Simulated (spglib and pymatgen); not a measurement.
**Ho₃PbC in Pm-3m**

Space group Pm-3m (No. 221); a = b = c = 4.8635 Å, α = β = γ = 90.00°

```json
[
 {"atom": "Ho", "site": "3d", "symmetry": "4/mm.m", "x": "0.0000", "y": "0.0000", "z": "0.5000"},
 {"atom": "Pb", "site": "1b", "symmetry": "m-3m", "x": "0.5000", "y": "0.5000", "z": "0.5000"},
 {"atom": "C", "site": "1a", "symmetry": "m-3m", "x": "0.0000", "y": "0.0000", "z": "0.0000"}
]
```

In the conventional cell, repeated periodically, the Ho atom at (0.0000, 0.0000, 0.5000) of the first cell is removed; no atom relaxes.

### Question
What space group results, and how do the sites split?

### Answer
Tetragonal, point group 4/mmm (order 16, from 48), Pearson symbol tP4. Sites in one of the equivalent settings:

Space group P4/mmm (No. 123); a = b = c = 4.8635 Å, α = β = γ = 90.00°

```csv
atom,site,symmetry,x,y,z
Ho,2f,mmm.,0.0000,0.5000,0.0000
Pb,1d,4/mmm,0.5000,0.5000,0.5000
C,1a,4/mmm,0.0000,0.0000,0.0000
```

Coordinates from mp-1206983 of the Materials Project (computed, not measured). (spglib and pymatgen; tolerance 0.01 Å.)
